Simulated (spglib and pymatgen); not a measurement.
# Y(AlGe)2: one structure

```yaml
crystal:
  lattice:
    - [4.29086, 0.00000, 0.00000]
    - [-2.14543, 3.71599, 0.00000]
    - [0.00000, 0.00000, 6.62146]
  atoms:
    - { symbol: Y, position: [0.00000, 0.00000, 0.00000] }
    - { symbol: Al, position: [0.66667, 0.33333, 0.35332] }
    - { symbol: Al, position: [0.33333, 0.66667, 0.64668] }
    - { symbol: Ge, position: [0.66667, 0.33333, 0.74137] }
    - { symbol: Ge, position: [0.33333, 0.66667, 0.25863] }
```

Problem. Compute the reciprocal basis b1, b2, b3 (a_i·b_j = 2π δ_ij).

Solution. rows in 1/Å:
```
1.4643  0.8454  0.0000
0.0000  1.6908  0.0000
0.0000  0.0000  0.9489
```

Zone volume 2.349 Å⁻³.

Problem. How many irreducible k-points remain of a Γ-centred 12×12×7 mesh, with time reversal?

Solution. 112 of 1008.

Problem. Which high-symmetry points and path would a band plot use?

Solution. This is not unique; one that fits is the path of Hinuma et al. (seekpath, lattice type hP2): Γ–M, M–K, K–Γ, Γ–A, A–L, L–H, H–A, L–M, H–K.

| point | k1 | k2 | k3 |
|---|---|---|---|
| Γ | 0.0000 | 0.0000 | 0.0000 |
| M | 0.5000 | 0.0000 | 0.0000 |
| K | 0.3333 | 0.3333 | 0.0000 |
| A | 0.0000 | 0.0000 | 0.5000 |
| L | 0.5000 | 0.0000 | 0.5000 |
| H | 0.3333 | 0.3333 | 0.5000 |

Structure: Materials Project mp-10521, relaxed with DFT. By spglib and pymatgen, symprec 0.01 Å.
